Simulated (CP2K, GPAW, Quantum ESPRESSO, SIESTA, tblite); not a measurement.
# Running P2_1/m (COD entry) LaCN2Cl, displaced supercell (120 atoms) with SIESTA, part 2 of 2

Wanted: SIESTA inputs and outputs for P2_1/m (COD entry) LaCN2Cl, displaced supercell (120 atoms), checked against a plane-wave reference.

Program: SIESTA 5.4.2; the method stands at each step. Banners, paths, timers and routine set-up lines are dropped from the logs unmarked, and long logs keep their key lines alone; longer cuts are marked. The potentials were converted by us to PSML.

So far. Step 4 (PBE, SZ, shift 0.02 Ry, mesh 500 Ry): Against the first run (29 %), the force difference from the reference is 139 %.

### 5. PBE, DZP, shift 0.04 Ry, mesh 500 Ry

Method: Kohn-Sham DFT, PBE, PseudoDojo 0.4.1 norm-conserving pseudopotentials (converted to PSML), numerical atomic orbitals (DZP), diagonalisation.

Contents of input.fdf:

```
SystemLabel cell
NumberOfAtoms 120
NumberOfSpecies 4
%block ChemicalSpeciesLabel
  1 57 La
  2 6 C
  3 7 N
  4 17 Cl
%endblock ChemicalSpeciesLabel
LatticeConstant 1.0 Ang
%block LatticeVectors
  10.87402 0.00000 0.00000
  0.00000 12.33333 0.00000
  -2.87075 0.00000 14.82419
%endblock LatticeVectors
PAO.BasisSize DZP
PAO.EnergyShift 0.04 Ry
XC.Functional GGA
XC.Authors PBE
MeshCutoff 500 Ry
%block kgrid_Monkhorst_Pack
  1 0 0 0.0
  0 1 0 0.0
  0 0 1 0.0
%endblock kgrid_Monkhorst_Pack
SolutionMethod diagon
OccupationFunction FD
ElectronicTemperature 580 K
SCF.Mixer.Method Pulay
SCF.Mixer.Weight 0.15
SCF.Mixer.History 8
SCF.Mix Hamiltonian
MaxSCFIterations 300
SCF.DM.Tolerance 1e-04
SCF.H.Tolerance 1.0e-3 eV
WriteForces T
Write.HirshfeldPop T
Write.VoronoiPop T
Write.DM F
Write.H F
XML.Write F
AtomicCoordinatesFormat Fractional
%block AtomicCoordinatesAndAtomicSpecies
[... 120 atom lines left out: the same atoms as in the first run ...]
%endblock AtomicCoordinatesAndAtomicSpecies
```

Run with:

```bash
> OMP_NUM_THREADS=1 mpirun -np 4 siesta < input.fdf > output.txt
```

What it wrote:

```text
Version         : 5.4.2
reinit: System Name:
reinit: System Label: cell
initatom: Reading input for the pseudopotentials and atomic orbitals ----------
Species number:   1 Atomic number:   57 Label: La
Species number:   2 Atomic number:    6 Label: C
Species number:   3 Atomic number:    7 Label: N
Species number:   4 Atomic number:   17 Label: Cl
Ground state valence configuration (from tables):   6s02  6p00  5d01  4f00
Ground state valence configuration (from tables):   2s02  2p02  3d00  4f00
Ground state valence configuration (from tables):   2s02  2p03  3d00  4f00
Ground state valence configuration (from tables):   3s02  3p05  3d00  4f00
---- Processing specs for species: La
GGA--PBE XC_GGA_X_PBE--XC_GGA_C_PBE pb
[... lines left out ...]
stepf: Fermi-Dirac step function
        iscf     Eharris(eV)        E_KS(eV)     FreeEng(eV)     dDmax    Ef(eV) dHmax(eV)
[... lines left out ...]
SCF Convergence by DM+H criterion
[... lines left out ...]
SCF cycle converged after 13 iterations
[... lines left out ...]
   Max   16.262007
[... lines left out ...]
   Max   16.262007    constrained
Stress tensor Voigt[x,y,z,yz,xz,xy] (kbar):      124.19      118.23      111.27        0.05       -2.92       -0.25
[... lines left out ...]
siesta: FreeEng =    -51096.659162
[... lines left out ...]
siesta:       Hartree =    8710.199522
siesta:         Exch. =  -12716.274713
siesta:         Corr. =   -1087.569667
siesta:   Exch.-corr. =  -13803.844380
siesta:  Ion-electron =  -36245.173903
siesta:       Ion-ion =  -30720.693933
siesta:         Total =  -51096.659162
siesta:         Fermi =      -2.516810
siesta: Stress tensor (static) (eV/Ang**3):
siesta:     0.077516   -0.000157   -0.001824
siesta:    -0.000157    0.073793    0.000032
siesta:    -0.001824    0.000032    0.069451
siesta: Cell volume =       1988.114771 Ang**3
siesta: Pressure (static):
siesta:                Solid            Molecule  Units
siesta:          -0.00080146         -0.00079782  Ry/Bohr**3
siesta:          -0.07358656         -0.07325238  eV/Ang**3
siesta:        -117.89866949       -117.36325094  kBar
    Orbital volume contribution        =          41.022919 eV
    (Free)E + p_basis*V_orbitals       =      -51055.636243 eV
    (Free)Eharris+ p_basis*V_orbitals  =      -51055.636247 eV
Hirshfeld Atomic Populations:
Atom #   charge [q] valence [e]  Species
     1     0.271938   10.728062  La
     2     0.274766   10.725234  La
     3     0.100845    3.899155  C
     4     0.090695    3.909305  C
     5    -0.186344    5.186344  N
     6    -0.201112    5.201112  N
     7    -0.184634    5.184634  N
[...]
9    -0.012809    7.012809  Cl
    10    -0.023236    7.023236  Cl
    11     0.301930   10.698070  La
[...]
13     0.090811    3.909189  C
[...]
19    -0.014147    7.014147  Cl
[...]
--------------------
 Total    -0.000030
Voronoi Atomic Populations:
Atom #   charge [q] valence [e]  Species
[...]
111     0.500343   10.499657  La
   112     0.489313   10.510687  La
   113     0.127446    3.872554  C
   114     0.128805    3.871195  C
[...]
117    -0.290231    5.290231  N
   118    -0.248098    5.248098  N
   119    -0.092806    7.092806  Cl
   120    -0.104009    7.104009  Cl
--------------------
 Total    -0.000029
```

Compared with the plane-wave run:

```
r.m.s. force component                           : 2.292 eV/Å
r.m.s. difference of force components            : 389.1 meV/Å
longest difference of force vectors              : 1494 meV/Å
force difference over r.m.s. force               : 18.34 %
slope of forces against the reference's          : 1.067
correlation of force components                  : 0.9874
gap (highest filled to lowest empty level) : 2.979 eV
gap difference                                   : 0.0942 eV
pressure                                         : -11.79 GPa
pressure difference                              : -9.297 GPa
```

This is a coarse setting, run to see what it loses.

Against the first run (29 %), the force difference from the reference is 18 %: tighter orbitals come nearer here, likely by a cancellation of errors.

### 6. Side by side

Differences are against the plane-wave reference, forces as r.m.s. over components; share is that over the reference's r.m.s. force, slope the least-squares factor from reference forces to these. Total energies of different programs have different zeros and aren't compared.

| run | Δ force, r.m.s. (meV/Å) | share (%) | slope | Δ pressure (GPa) | Δ gap (eV) | cores | CPU time | memory (GiB) |
| --- | --- | --- | --- | --- | --- | --- | --- | --- |
| reference | - | - | - | - | - | 4 | 74 min | 14 |
| SIESTA PBE, DZP, shift 0.01 Ry, mesh 500 Ry | 625 | 29.4 | 1.119 | 2.52 | 0.151 | 4 | - | - |
| SIESTA PBE, SZ, shift 0.01 Ry, mesh 500 Ry (coarse) | 3051 | 144 | 1.353 | 5.96 | 0.391 | 1 | - | - |
| SIESTA PBE, SZ, shift 0.02 Ry, mesh 500 Ry (coarse) | 2938 | 139 | 1.350 | 0.386 | 0.353 | 1 | - | - |
| SIESTA PBE, DZP, shift 0.04 Ry, mesh 500 Ry (coarse) | 389 | 18.3 | 1.067 | -9.30 | 0.0942 | 4 | - | - |

Rows marked coarse were listed beforehand as settings not expected to be converged; some can still land near the reference.

CPU time is summed over cores on a shared host, where runs went side by side, so it is rough. Memory under MPI is the largest rank's times the ranks.

### 7. Results

```json
{
  "nearest in forces": "SIESTA PBE, DZP, shift 0.04 Ry, mesh 500 Ry (coarse), 18 %"
}
```

**Reading.** The PBE run in local orbitals, coarse settings apart, differs by 29 % (SIESTA PBE, DZP, shift 0.01 Ry, mesh 500 Ry); basis, grid and potentials can all enter. Runs with settings chosen to be coarse differ by 18 % (SIESTA PBE, DZP, shift 0.04 Ry, mesh 500 Ry) to 144 % (SIESTA PBE, SZ, shift 0.01 Ry, mesh 500 Ry), their programs' other errors included. Of the electronic-structure runs, SIESTA PBE, DZP, shift 0.04 Ry, mesh 500 Ry comes nearest, at 18 %; its pressure misses by -9.3 GPa. SIESTA PBE, DZP, shift 0.01 Ry, mesh 500 Ry stiffens the forces by a factor of 1.12 while following their directions (correlation 0.972). At the same functional, gaps differ from the reference's 2.88 eV by between +0.09 and +0.39 eV. These are spacings on the run's k-points, which needn't hold the band edges. In pressure, SIESTA PBE, DZP, shift 0.04 Ry, mesh 500 Ry misses by -9.3 GPa, at the same functional. The reference's pressure holds the uncorrected Pulay stress of its 60 Ry basis, so small pressure differences, and their order, may be the reference's own error. The reference's stress is far from hydrostatic: its diagonal is -5.8, -1.9, 0.2 GPa, compression counted positive. The published positions, changed by the recipe (random displacements or longer bonds to H), lie far from the minimum at this level of theory. The reference's pressure of -2.5 GPa belongs to a cell and atoms that aren't relaxed at this level. The electronic-structure runs sample only Γ, in a cell whose shortest periodic width is 11 Å. Spin–orbit coupling is left out, which matters for the levels of the heavy elements.

[Also dropped from logs without a mark: logging warnings of Python, and SIESTA's first energy breakdown and zero terms.]

[Logs are printed without paths, hosts, clocks, repeated set-up lines and the standing remarks that a program may print on its own settings, such as how far it seeks lower states.]

[Hosts, paths, dates, database ids (printed as entryN), source tags and the programs' standing remarks are cut or masked in the printed files.]

[This study's Quantum ESPRESSO runs used version 7.5.]
